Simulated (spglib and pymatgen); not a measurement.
Space group Cm (No. 8); a = 13.5361 Å, b = 9.5150 Å, c = 13.5565 Å, α = 90.00°, β = 90.30°, γ = 90.00°

```tsv
atom	site	symmetry	x	y	z
Sb	4b	1	0.1626	0.3374	0.4993
Sb	4b	1	0.1632	0.1622	0.0002
Sb	4b	1	0.3381	0.3376	0.9999
Sb	4b	1	0.3378	0.1623	0.4998
Sb	4b	1	0.0008	0.3377	0.6625
Sb	4b	1	0.0002	0.1622	0.1618
Sb	4b	1	0.0013	0.1624	0.8381
Sb	4b	1	0.0001	0.3382	0.3372
Sb	2a	m	0.1263	0.5000	0.8767
Sb	2a	m	0.1229	0.0000	0.3762
Sb	2a	m	0.3750	0.0000	0.8733
Sb	2a	m	0.3758	0.5000	0.3736
Sb	4b	1	0.2521	0.7500	0.7500
Sb	4b	1	0.2509	0.2500	0.2487
Sb	2a	m	0.1253	0.0000	0.6235
Sb	2a	m	0.1260	0.5000	0.1237
Sb	2a	m	0.3752	0.5000	0.6273
Sb	2a	m	0.3738	0.0000	0.1258
Mo	2a	m	0.1701	0.0000	0.1711
Mo	4b	1	0.4990	0.3404	0.5010
Mo	4b	1	0.0000	0.3416	0.9995
Mo	2a	m	0.3271	0.0000	0.6723
Mo	2a	m	0.3265	0.5000	0.1731
Mo	2a	m	0.3276	0.5000	0.8272
Mo	2a	m	0.3281	0.0000	0.3303
Ru	2a	m	0.1696	0.0000	0.8295
Ru	2a	m	0.1693	0.5000	0.3314
Ru	2a	m	0.6691	0.0000	0.6691
```

Q: Which lines does a powder of this crystal give with Cu Kα radiation (λ = 1.54184 Å)?

A: Simulated powder pattern, Cu Kα, λ = 1.54184 Å (kinematic, ideal powder, no thermal factors, no anomalous dispersion; the 30 strongest lines at most, above 1 %, up to 2θ = 90°):

```tsv
2θ (°)	d (Å)	I/Imax (%)	hkl
29.44	3.034	32	(-3 1 3)+(-4 0 2)
29.58	3.020	21	(313)
29.66	3.012	21	(-1 3 1)
29.68	3.010	21	(131)
32.44	2.760	88	(024)
32.47	2.758	88	(420)
35.06	2.560	30	(-5 1 1)+(-2 2 4)
35.08	2.558	29	(115)+(-4 2 2)
35.13	2.555	15	(511)
35.18	2.551	28	(-1 3 3)+(422)
39.84	2.262	25	(-3 1 5)
39.87	2.261	25	(-5 1 3)
39.90	2.259	38	(006)
39.96	2.256	38	(600)
40.02	2.253	100	(-3 3 3)+(315)
40.05	2.251	25	(513)
40.12	2.247	75	(333)
40.18	2.245	24	(042)
40.18	2.244	24	(240)
54.29	1.690	18	(-4 4 4)
54.44	1.685	18	(444)
57.59	1.601	23	(-6 0 6)
57.91	1.592	23	(606)
58.17	1.586	23	(060)
72.46	1.304	23	(-3 3 9)
72.55	1.303	23	(-9 3 3)
72.68	1.301	23	(339)+(519)
72.76	1.300	23	(933)
72.87	1.298	23	(066)
72.91	1.297	23	(660)
```

Structure: Materials Project mp-1219530, relaxed with DFT. Worked out with spglib and pymatgen to 0.01 Å.
